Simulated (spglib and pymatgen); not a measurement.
## TiBr₃: a form to analyse

```
TiBr3
1.0
    3.27382     1.89014     6.46589
   -3.27382     1.89014     6.46589
    0.00000    -3.78028     6.46589
Ti Br
2 6
Cartesian
  0.00000   0.00000   6.46757
  0.00000   0.00000  12.93010
 -0.94934   1.89233   7.95072
  0.94934  -1.89233  11.44696
  2.11348  -0.12401   7.95072
 -2.11348   0.12401  11.44696
 -1.16414  -1.76832   7.95072
  1.16414   1.76832  11.44696
```

Give the reciprocal lattice vectors (with 2π) and the volume of the Brillouin zone.

rows in 1/Å:
```
 0.9596   0.5540   0.3239
-0.9596   0.5540   0.3239
 0.0000  -1.1081   0.3239
```

Zone volume 1.033 Å⁻³.

How many irreducible k-points remain of a Γ-centred 6×6×6 mesh, with time reversal?

40 of 216.

Give a standard band path and its points in this reciprocal basis.

Several could match; the one computed here: the path of Hinuma et al. (seekpath, lattice type hR1): Γ–T, T–H_2, H_0–L, L–Γ, Γ–S_0, S_2–F, F–Γ.

| point | k1 | k2 | k3 |
|---|---|---|---|
| Γ | 0.0000 | 0.0000 | 0.0000 |
| T | 0.5000 | 0.5000 | 0.5000 |
| H_2 | 0.7764 | 0.2236 | 0.5000 |
| H_0 | 0.5000 | -0.2236 | 0.2236 |
| L | 0.5000 | 0.0000 | 0.0000 |
| S_0 | 0.3618 | -0.3618 | 0.0000 |
| S_2 | 0.6382 | 0.0000 | 0.3618 |
| F | 0.5000 | 0.0000 | 0.5000 |

Structure: Materials Project mp-571065, relaxed with DFT. (spglib and pymatgen; tolerance 0.01 Å.)
